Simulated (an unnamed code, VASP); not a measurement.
# Cross-check of C between VASP and the unnamed code

Wanted: the spread between two codes on one cell, functional and k mesh.

Main program and level: unnamed code; plane waves, with VASP 6.6.1 beside it; relaxation of cell and atoms at r2SCAN and zone-centre phonons at r2SCAN with rVV10.

The database entry behind the starting cell differs from later determinations by our own check (about 0.1 % long), so it need not match the best structure at ambient conditions.

### 1. The structure

The structure is cubic, space group Fd-3m (No. 227). The conventional cell has a = 3.572 Å, b = 3.572 Å, c = 3.572 Å, α = 90.00°, β = 90.00°, γ = 90.00°. Nearest to C lie 4 C at 1.55 Å.

### 2. The unnamed code: relaxation of cell and atoms, r2SCAN

The unnamed code runs on its default PAW (the set named soft_2) files.

The relaxed volume is the usual yardstick between codes: its relative difference is about their pressure difference at one cell divided by the bulk modulus.

Contents of input.yaml:

```yaml
crystal:
  lattice:
    - [0.0, 1.785811, 1.785811]
    - [1.785811, 0.0, 1.785811]
    - [1.785811, 1.785811, 0.0]
  atoms:
    - { symbol: C, position: [0.0, 0.0, 0.0] }
    - { symbol: C, position: [0.25, 0.25, 0.25] }
hamiltonian:
  xc: r2scan
  pseudopotentials: { kind: paw }
kpoints:
  mp_grid: { grid: [14, 14, 14] }
scf:
  occupations: { method: gaussian, width: 0.03 }
relax:
  f_tol: 0.01
  max_steps: 60
  cell: { stress_tol: 0.05 }
output:
  forces: true
  stress: true
```

Started as:

```
$ dft run input.yaml --threads 4 --pin off --max-ram 9216MiB --backend cpu --events-out ev --progress --plain --runs-dir out
```

Numbers of over 12 decimals in the logs are rounded to 6 here.

Log:

```text
Engine: dft, x86_64-unknown-linux-gnu
Pseudopotentials: kind: paw
Pseudopotential: C, paw, valence charge 4, recommended cutoff 500 eV (meta_gga), C.paw
Functional definition: r2SCAN
  parameter k0 = 0.174
  parameter k1 = 0.065
  parameter a1 = 4.9479
  exchange = r2scan_x(k0 = k0, k1 = k1, a1 = a1)
  correlation = r2scan_c
Crystal: 2 atoms, lattice volume = 11.390 Å³
Basis set: ecut = 500 eV, 283 PW (Γ), exchange–correlation on 80×80×80 points (64 copies of the dense FFT grid, shifted against one another)
Bands: 8, of which v1, the nominal top of the filled ones, is band 4 counted from 1 (3 counted from 0)
Symmetry: 48 space group operations
Space group: Fd-3m (ITA 227), of the structure as read, at distance tolerance 2.2e-5 Å
k-points: 104 of 2744
Non-local potential: C, projectors of the file, l = 0: 2, l = 1: 2, l = 2: 1
PAW form: soft (Blöchl's): semilocal exchange-correlation on the pseudo side does not see the compensation charge
PAW frozen core: C, regenerated for the run's functional (the file was generated under x = pbe(κ = 0.804, μ = 0.219515), c = pbe(β = 0.066725))
PAW one-centre angular grid: C, 302 points (default); XC on 239 of its mesh's 2573 points in the sphere
Initial density: superposition of atomic densities (neutral atoms: chi_scale 0, normalization atom), corrected by the library's trained network
Initial wavefunctions: pseudopotential atomic-orbital guess
Functional: x = r2scan, c = r2scan; τ floored in thin density (d = 2e-4 eV/Å³)
SCF iter   1: F=—  HF=-503.054731 eV  |F-HF|=—  |Δ(HF+E_count)|=         —  Δρ=8.85e-3  dr2=2.39e-3  dr2_τ=3.77e-1  ethr=1.77e-3  ⟨swp⟩=5.4  Hψ=5700  notcnv=0
preconditioner: auto → none  [insulator: Δε(μ)=4.283 eV  Ē_g=20.722 eV  σ=0.030 eV  W_gap=1.00  n_scr=0 (ndim 8)  ℏωp=31.1 eV  f_vac=0.000  D(μ)=0.00/eV (n_scr^D=0)  ε∞_Penn≈3.3]
SCF iter   2: F=—  HF=-503.110039 eV  |F-HF|=—  |Δ(HF+E_count)|=   5.53e-2  Δρ=5.57e-3  dr2=9.76e-4  dr2_τ=5.70e-5  ethr=2.99e-5  ⟨swp⟩=2.0  Hψ=2499  notcnv=0
SCF iter   3: F=—  HF=-503.110063 eV  |F-HF|=—  |Δ(HF+E_count)|=   2.48e-5  Δρ=1.87e-3  dr2=1.18e-4  dr2_τ=1.61e-5  ethr=1.22e-5  ⟨swp⟩=2.5  Hψ=1256  notcnv=0
SCF iter   4: F=—  HF=-503.110097 eV  |F-HF|=—  |Δ(HF+E_count)|=   3.32e-5  Δρ=3.91e-4  dr2=5.17e-6  dr2_τ=3.30e-7  ethr=1.48e-6  ⟨swp⟩=1.4  Hψ=922  notcnv=0
SCF iter   5: F=—  HF=-503.110101 eV  |F-HF|=—  |Δ(HF+E_count)|=   4.52e-6  Δρ=9.46e-5  dr2=3.07e-7  dr2_τ=3.35e-8  ethr=6.47e-8  ⟨swp⟩=1.5  Hψ=967  notcnv=0
SCF iter   6: F=-503.110101 eV  HF=-503.110101 eV  |F-HF|=8.81e-10  |Δ(HF+E_count)|=   1.83e-7  Δρ=5.53e-6  dr2=9.86e-10  dr2_τ=1.50e-10  ethr=1.25e-9  ⟨swp⟩=4.2  Hψ=2514  notcnv=0
SCF 1 converged in 6 iterations: F = -503.110101 eV  dr2 = 9.86e-10
  greatest PAW one-centre occupation: 0.657 electrons in one spin orbital (limit 2), on the C atom at site 1 (counted from 0), in its partial waves of l = 0
relax step   1: F+E_penalty+E_count = -503.11010132 eV  Δ(F+E_penalty+E_count) = +0.000e0 eV  max|allowed force component| = 3.701e-17 eV/Å  Δτ_max = 0.0000 Å  P = -4.221 GPa  Ω = 11.390 Å³  (6 SCF iters, dr2 threshold 1.00e-7 eV, accepted)
[...]
relax step   2: F+E_penalty+E_count = -503.11135227 eV  Δ(F+E_penalty+E_count) = -1.251e-3 eV  max|allowed force component| = 1.989e-16 eV/Å  Δτ_max = 0.0000 Å  P = -1.645 GPa  Ω = 11.324 Å³  energy of the carried Pulay correction = +3.089e-5 eV  (3 SCF iters, dr2 threshold 2.00e-7 eV, accepted)
[...]
relax step   3: F+E_penalty+E_count = -503.11158750 eV  Δ(F+E_penalty+E_count) = -2.352e-4 eV  max|allowed force component| = 2.128e-16 eV/Å  Δτ_max = 0.0000 Å  P = +0.015 GPa  Ω = 11.282 Å³  energy of the carried Pulay correction = +5.052e-5 eV  (3 SCF iters, dr2 threshold 2.00e-7 eV, accepted)
[...]
relax step   4: F+E_penalty+E_count = -503.11153112 eV  Δ(F+E_penalty+E_count) = +5.638e-5 eV  max|allowed force component| = 1.850e-16 eV/Å  Δτ_max = 0.0000 Å  P = +0.020 GPa  Ω = 11.282 Å³  stress off target by 1.98e-2 GPa  SCF on the basis re-selected at this cell (its energy is not comparable with the rows above)  (4 SCF iters)
basis re-selected at this cell: Δ(F+E_penalty+E_count) = +5.638e-5 eV, ΔP = +0.005 GPa vs the last step (what re-selecting the basis moved, of the pressure what is left beyond the Pulay correction that the steps carried, after the strain that the cell walked since its last selection, with what the two solves' SCF thresholds leave and, on support functions, any second-order correction that the steps lacked; it is no m [...]
SCF converged after 4 iterations
Free energy (F): -503.111531 eV
Harris-Foulkes:  -503.111531 eV  (|F-HF|=2.27e-13)
Internal energy: -503.111531 eV  (E = F + TS)
E sigma→0 (E₀):  -503.111531 eV
Fermi energy:    15.568433 eV
--- Per-component energies (eV) ---
  E_band       = 30.781387
  E_kinetic    = 184.521192
  E_local      = -120.749740  (includes V_loc(G=0)·N_el)
  E_nonlocal   = 52.587535
  E_hartree    = 26.605182
  E_xc         = -95.962055
  E_vxc        = -132.609454  (∫ρ·V_xc dr)
  E_paw        = -201.468139  (= ΣΔE_a)
  E_vpaw       = -13.175663  (= ΣTr[D̂ρ^β])
  E_aug_tail   = 0.000008  (compensation charges beyond the density's cutoff)
  E_vtau       = 6.997152  (kinetic-family band-sum trace: ∫τ·v_τ [+ j·A + Jᵃ·Aᵃ] dr)
  E_ewald      = -348.595967
  E_core_change = -0.049547  (= ΣΔE_core)
  E_smearing   = -0.000000  (= −TS)
  E_closure    = 0.000000  (closes the sum)
  Σ components = -503.111531   (vs F -503.111531, Δ=0.00e0)
--- Forces (eV/Å), atoms counted from 1 ---
  atom   1  C     -0.00000000     0.00000000    -0.00000000
  atom   2  C      0.00000000     0.00000000     0.00000000
  max |Σ_I F_I| component: 1.39e-16 eV/Å
--- Stress (GPa, compression-positive) ---
        0.019796      -0.000000      -0.000000
       -0.000000       0.019796      -0.000000
       -0.000000      -0.000000       0.019796
  P = ⅓ Tr σ = 0.0198 GPa (0.198 kbar)
--- Relaxed structure (3 steps of the walk, 3 accepted, 1 SCFs on fresh bases) ---
  F+E_penalty+E_count = -503.11153112 eV   max|allowed force component| = 1.850e-16 eV/Å   (the final SCF, on the basis selected at the relaxed cell)
  cell:  # Å, volume = 11.2819 Å³
    - [0, 1.780123, 1.780123]
    - [1.780123, 0, 1.780123]
    - [1.780123, 1.780123, 0]
  atoms:
    - { symbol: C, position: [0, 0, 0] }
    - { symbol: C, position: [0.25, 0.25, 0.25] }
```

Run time: 0.91 s. Hardware: 4 threads of Intel Xeon 6975P-C (Granite Rapids), shared host; peak memory 0.36 GiB.

### 3. VASP: relaxation of cell and atoms, r2SCAN

The same cell, functional, mesh and smearing now go to VASP, with its own data sets and cutoff.

Lines of VASP's logs that name or quote its potential files are left out.

Contents of INCAR:

```
SYSTEM = C
PREC = Accurate
ENCUT = 520
EDIFF = 1E-07
NELM = 100
ISMEAR = 0
SIGMA = 0.03
LREAL = .FALSE.
ALGO = Normal
METAGGA = R2SCAN
LASPH = .TRUE.
NBANDS = 10
LORBIT = 11
LWAVE = .FALSE.
LCHARG = .FALSE.
KPAR = 2
IBRION = 2
NSW = 50
ISIF = 3
EDIFFG = -0.002
```

Contents of POSCAR:

```
C
1.0
    0.0000000000      1.7858110000      1.7858110000
    1.7858110000      0.0000000000      1.7858110000
    1.7858110000      1.7858110000      0.0000000000
C
2
Direct
    0.0000000000      0.0000000000      0.0000000000
    0.2500000000      0.2500000000      0.2500000000
```

Contents of KPOINTS:

```
Automatic mesh
0
Gamma
14 14 14
0 0 0
```

The projector-augmented-wave data sets are C (PBE family, release 64).

Started as:

```
$ mpirun -np 2 vasp_std
```

Log:

```text
[banner, memory and clock lines left out]
running    2 mpi-ranks, on    1 nodes
 distrk:  each k-point on    1 cores,    2 groups
 distr:  one band on    1 cores,    1 groups

 POSCAR found type information on POSCAR C
 POSCAR found :  1 types and       2 ions
|                                                                             |
|               ----> ADVICE to this user running VASP <----                  |
|                                                                             |
|     You enforced a specific xc type in the INCAR file but a different       |
|     [... a line on the potential file left out ...]
|     I HOPE YOU KNOW WHAT YOU ARE DOING!                                     |
|                                                                             |

 LDA part: xc-table for (None), standard interpolation
 POSCAR, INCAR and KPOINTS ok, starting setup
 FFT: planning ... GRIDC
 FFT: planning ... GRID_SOFT
 FFT: planning ... GRID
 WAVECAR not read
 entering main loop
       N       E                     dE             d eps       ncg     rms          rms(c)
DAV:   1    -0.288119260322E+01   -0.28812E+01   -0.50216E+03  2154   0.814E+02
DAV:   2    -0.216218236474E+02   -0.18741E+02   -0.18143E+02  2788   0.126E+02
DAV:   3    -0.219393476045E+02   -0.31752E+00   -0.31695E+00  2482   0.135E+01
DAV:   4    -0.219399296110E+02   -0.58201E-03   -0.58195E-03  2244   0.669E-01
DAV:   5    -0.219399303778E+02   -0.76674E-06   -0.76676E-06  2374   0.234E-02    0.510E+00
DAV:   6    -0.197511287316E+02    0.21888E+01   -0.26139E-01  2288   0.402E+00    0.382E+00
DAV:   7    -0.196554955614E+02    0.95633E-01   -0.25557E-01  2264   0.389E+00    0.753E-01
DAV:   8    -0.196563545141E+02   -0.85895E-03   -0.35666E-03  2328   0.564E-01    0.394E-01
DAV:   9    -0.196567105782E+02   -0.35606E-03   -0.15393E-04  2246   0.155E-01    0.127E-02
DAV:  10    -0.196567108383E+02   -0.26009E-06   -0.28596E-06  2470   0.148E-02    0.650E-03
DAV:  11    -0.196567109732E+02   -0.13492E-06   -0.73859E-07  2274   0.826E-03    0.558E-04
DAV:  12    -0.196567109364E+02    0.36732E-07   -0.81626E-09  1132   0.761E-04
   1 F= -.19656711E+02 E0= -.19656711E+02  d E =-.196567E+02
 curvature:   0.00 expect dE= 0.000E+00 dE for cont linesearch  0.000E+00
 trial: gam= 0.00000 g(F)=  0.118E-46 g(S)=  0.361E-02 ort = 0.000E+00 (trialstep = 0.100E+01)
 search vector abs. value=  0.361E-02
 bond charge predicted
       N       E                     dE             d eps       ncg     rms          rms(c)
DAV:   1    -0.196558064862E+02    0.90449E-03   -0.65524E-02  2258   0.228E+00    0.206E-01
DAV:   2    -0.196563464643E+02   -0.53998E-03   -0.12658E-03  2180   0.327E-01    0.136E-01
DAV:   3    -0.196562027654E+02    0.14370E-03   -0.26801E-04  2220   0.128E-01    0.142E-02
DAV:   4    -0.196562054096E+02   -0.26442E-05   -0.42649E-06  2340   0.208E-02    0.487E-03
DAV:   5    -0.196562060765E+02   -0.66692E-06   -0.17872E-07  2190   0.464E-03    0.834E-04
DAV:   6    -0.196562061528E+02   -0.76229E-07   -0.59821E-09  1080   0.843E-04
   2 F= -.19656206E+02 E0= -.19656206E+02  d E =0.504784E-03
 trial-energy change:    0.000505  1 .order    0.000532   -0.003613    0.004678
 step:   0.4407(harm=  0.4358)  dis= 0.00000  next Energy=   -19.657509 (dE=-0.798E-03)
 bond charge predicted
       N       E                     dE             d eps       ncg     rms          rms(c)
DAV:   1    -0.196573744672E+02   -0.11684E-02   -0.20397E-02  2248   0.126E+00    0.115E-01
DAV:   2    -0.196575648656E+02   -0.19040E-03   -0.40232E-04  2180   0.183E-01    0.758E-02
DAV:   3    -0.196575132701E+02    0.51596E-04   -0.82125E-05  2208   0.709E-02    0.819E-03
DAV:   4    -0.196575128606E+02    0.40945E-06   -0.13961E-06  2342   0.118E-02    0.267E-03
DAV:   5    -0.196575123821E+02    0.47855E-06   -0.55425E-08  1344   0.258E-03    0.439E-04
DAV:   6    -0.196575123415E+02    0.40616E-07   -0.33276E-09  1054   0.674E-04
   3 F= -.19657512E+02 E0= -.19657512E+02  d E =-.801405E-03
 curvature:  -0.22 expect dE=-0.526E-08 dE for cont linesearch -0.526E-08
 trial: gam= 0.00000 g(F)=  0.132E-48 g(S)=  0.242E-07 ort =-0.934E-05 (trialstep = 0.888E+00)
 search vector abs. value=  0.243E-07
 reached required accuracy - stopping structural energy minimisation
```

From OUTCAR (step 3):

```text
ion  position               nearest neighbor table
   1  0.000  0.000  0.000-   2 1.55   2 1.55   2 1.55   2 1.55
   2  0.250  0.250  0.250-   1 1.55   1 1.55   1 1.55   1 1.55

  LATTYP: Found a face centered cubic cell.
 ALAT       =     3.5716220000

 Subroutine GETGRP returns: Found 48 space group operations
 (whereof 24 operations were pure point group operations)

The static configuration has the point symmetry T_d .
 The point group associated with its full space group is O_h .

 Found    104 irreducible k-points:

   k-points           NKPTS =    104   k-points in BZ     NKDIM =    104   number of bands    NBANDS=     10

   dimension x,y,z NGX =    20 NGY =   20 NGZ =   20
   dimension x,y,z NGXF=    40 NGYF=   40 NGZF=   40

   ENCUT  =  520.0 eV  38.22 Ry    6.18 a.u.   4.70  4.70  4.70*2*pi/ulx,y,z

   NELECT =       8.0000    total number of electrons

 k-points in reciprocal lattice and weights: Automatic mesh
   0.00000000  0.00000000  0.00000000       0.000
   0.07142857  0.00000000  0.00000000       0.003
   0.14285714  0.00000000  0.00000000       0.003
   0.21428571  0.00000000  0.00000000       0.003
   0.28571429  0.00000000  0.00000000       0.003
   0.35714286  0.00000000  0.00000000       0.003
   0.42857143  0.00000000  0.00000000       0.003
   0.50000000  0.00000000  0.00000000       0.001
   0.07142857  0.07142857  0.00000000       0.002
[...]
-0.28571429  0.42857143  0.21428571       0.009
  -0.28571429  0.50000000  0.21428571       0.004

 average (electrostatic) potential at core
       1 -47.4022       2 -47.4022

 E-fermi :   9.9035

 k-point     1 :       0.0000    0.0000    0.0000
  band No.  band energies     occupation
      1     -12.9805      2.00000
      2       9.7569      2.00000
      3       9.7569      2.00000
      4       9.7569      2.00000
      5      15.6008      0.00000
      6      15.6008      0.00000
      7      15.6008      0.00000
      8      23.6475      0.00000
      9      30.1922      0.00000
    ...

 k-point     2 :       0.0714    0.0000    0.0000
  band No.  band energies     occupation
      1     -12.8325      2.00000
      2       8.7510      2.00000
      3       9.4960      2.00000
      4       9.4960      2.00000
      5      15.9424      0.00000
      6      15.9424      0.00000
      7      16.2027      0.00000
      8      23.7962      0.00000
      9      30.4509      0.00000
    ...

 k-point     3 :       0.1429    0.0000    0.0000
  band No.  band energies     occupation
      1     -12.3900      2.00000
      2       6.5679      2.00000
      3       8.8907      2.00000
      4       8.8907      2.00000
      5      16.7411      0.00000
      6      16.7411      0.00000
      7      17.2201      0.00000
      8      24.2313      0.00000
      9      31.0537      0.00000
    ...

  Total        0.0005777      0.0005777      0.0005777     -0.0000000      0.0000000      0.0000000
  in kB        0.0818480      0.0818480      0.0818480     -0.0000000      0.0000000      0.0000000
  external PRESSURE =       0.0818480 kB  Pullay stress =       0.0000000 kB

  energy-cutoff  :      520.00
  volume of cell :       11.31
      direct lattice vectors                 reciprocal lattice vectors
    -0.000000000  1.781569185  1.781569185    -0.280651464  0.280651464  0.280651464
     1.781569185 -0.000000000  1.781569185     0.280651464 -0.280651464  0.280651464
     1.781569185  1.781569185 -0.000000000     0.280651464  0.280651464 -0.280651464

 POSITION                                       TOTAL-FORCE (eV/Angst)
 -----------------------------------------------------------------------------------
      0.00000      0.00000      0.00000         0.000000      0.000000     -0.000000
      0.89078      0.89078      0.89078        -0.000000     -0.000000      0.000000
 -----------------------------------------------------------------------------------
    total drift:                                0.000000      0.000000      0.000000

  FREE ENERGIE OF THE ION-ELECTRON SYSTEM (eV)
  ---------------------------------------------------
  free  energy   TOTEN  =       -19.6575123415 eV

  energy  without entropy=      -19.6575123415  energy(sigma->0) =      -19.65751234

 reached required accuracy - stopping structural energy minimisation

 total charge
# of ion       s       p       d       tot
------------------------------------------
    1        0.846   1.741   0.000   2.587
    2        0.846   1.741   0.000   2.587
--------------------------------------------------
tot          1.692   3.482   0.000   5.174

[... 3 further parts left out ...]
```

CONTCAR:

```
C
   1.00000000000000
    -0.0000000000000000    1.7815691853574824    1.7815691853574824
     1.7815691853574824   -0.0000000000000000    1.7815691853574824
     1.7815691853574824    1.7815691853574824   -0.0000000000000000
  C
     2
Direct
     0.0000000000000000    0.0000000000000000    0.0000000000000000
     0.2500000000000000    0.2500000000000000    0.2500000000000000
```

### 4. Side by side

Known differences besides the PAW data sets themselves: VASP keeps PBE cores, the unnamed code makes them for the functional; both relaxations stop at a tolerance, which leaves soft axes loose, and VASP keeps its plane-wave basis; the cutoff is 500 eV in the unnamed code and 520 eV in VASP; the unnamed code adds a Pulay correction to the stress that steers its cell, VASP none. Total energies have different zeros and are not compared.

Both answers:

```csv
quantity,unnamed code,VASP,difference
volume (Å³),11.28,11.31,-0.24 %
"edge a after relaxation, in the typed setting (Å)",2.518,2.519,-0.08 %
```

The walks stopped with 0.02 GPa left in the unnamed code and 0.01 GPa in VASP; each walk ends within a tolerance, so the volume difference is uncertain by about these residues over the bulk modulus, most in soft cells.

(Part 1 of 2 ends here.)

[Lines on the potential files, build, host, timing and source positions are cut from VASP's logs without a mark.]

[Logs are printed without paths, hosts, clocks, repeated set-up lines and the standing remarks that a program may print on its own settings, such as how far it seeks lower states.]

[Hosts, paths, dates, database ids (printed as entryN), source tags and the programs' standing remarks are cut or masked in the printed files.]
